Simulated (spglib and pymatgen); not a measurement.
```
CELL_PARAMETERS angstrom
      8.04410     0.00000     0.00000
      0.00000     7.75461     0.00000
     -7.94242     0.00000    14.05282
ATOMIC_POSITIONS crystal
  Na 0.05292 0.02025 0.27817
  Na 0.94708 0.97975 0.72183
  Na 0.94708 0.52025 0.22183
  Na 0.05292 0.47975 0.77817
  Na 0.27683 0.00253 0.10402
  Na 0.72317 0.99747 0.89598
  Na 0.72317 0.50253 0.39598
  Na 0.27683 0.49747 0.60402
  Na 0.68243 0.00085 0.39863
  Na 0.31757 0.99915 0.60137
  Na 0.31757 0.50085 0.10137
  Na 0.68243 0.49915 0.89863
  Al 0.33498 0.64160 0.41794
  Al 0.66502 0.35840 0.58206
  Al 0.66502 0.14160 0.08206
  Al 0.33498 0.85840 0.91794
  Te 0.65748 0.79643 0.07507
  Te 0.34252 0.20357 0.92493
  Te 0.34252 0.29643 0.42493
  Te 0.65748 0.70357 0.57507
  Te 0.65602 0.24400 0.23194
  Te 0.34398 0.75600 0.76806
  Te 0.34398 0.74400 0.26806
  Te 0.65602 0.25600 0.73194
  Te 0.04328 0.75905 0.42592
  Te 0.95672 0.24095 0.57408
  Te 0.95672 0.25905 0.07408
  Te 0.04328 0.74095 0.92592
```

Problem. Convert this structure to an XYZ file.

Solution. 
```xyz
28
Lattice="8.0441 0.0000 0.0000 0.0000 7.7546 0.0000 -7.9424 0.0000 14.0528" Properties=species:S:1:pos:R:3 pbc="T T T"
Na    -1.7836     0.1570     3.9091
Na     1.8853     7.5976    10.1437
Na     5.8565     4.0343     3.1173
Na    -5.7549     3.7203    10.9355
Na     1.4007     0.0196     1.4618
Na    -1.2990     7.7350    12.5910
Na     2.6722     3.8969     5.5646
Na    -2.5705     3.8577     8.4882
Na     2.3234     0.0066     5.6019
Na    -2.2218     7.7480     8.4509
Na     1.7494     3.8839     1.4245
Na    -1.6478     3.8707    12.6283
Al    -0.6248     4.9754     5.8732
Al     0.7265     2.7793     8.1796
Al     4.6977     1.0981     1.1532
Al    -4.5961     6.6566    12.8996
Te     4.6926     6.1760     1.0549
Te    -4.5909     1.5786    12.9979
Te    -0.6197     2.2987     5.9715
Te     0.7214     5.4559     8.0814
Te     3.4349     1.8921     3.2594
Te    -3.3332     5.8625    10.7934
Te     0.6380     5.7694     3.7670
Te    -0.5363     1.9852    10.2858
Te    -3.0347     5.8861     5.9854
Te     3.1364     1.8685     8.0674
Te     7.1076     2.0088     1.0410
Te    -7.0059     5.7458    13.0118
```

The structure is the DFT-relaxed one (GGA, GGA+U or r2SCAN) of Materials Project entry mp-9680. Worked out with spglib and pymatgen to 0.01 Å.
